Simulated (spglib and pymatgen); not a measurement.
Lu(MnSn)6: hexagonal, a = 5.4425 Å, b = 5.4425 Å, c = 8.9985 Å, α = 90.00°, β = 90.00°, γ = 120.00°.

**Question.** Give the spacings of the planes (-1 1 3) and (2 0 -1) and the angle between them.

**Answer.** d(-1 1 3) = 2.531 Å, d(2 0 -1) = 2.280 Å, angle between normals 118.3°; both lie in the zone [-1 5 -2].

**Question.** Compute d for (301) and (110) and their interplanar angle.

**Answer.** d(301) = 1.548 Å, d(110) = 2.721 Å, angle between normals 31.4°; both lie in the zone [-1 1 3].

**Question.** Compute d for (2 -1 1) and (211) and their interplanar angle.

**Answer.** d(2 -1 1) = 2.605 Å, d(211) = 1.748 Å, angle between normals 47.9°; both lie in the zone [-1 0 2].

Coordinates from mp-1103835 of the Materials Project (computed, not measured). By spglib and pymatgen, symprec 0.01 Å.
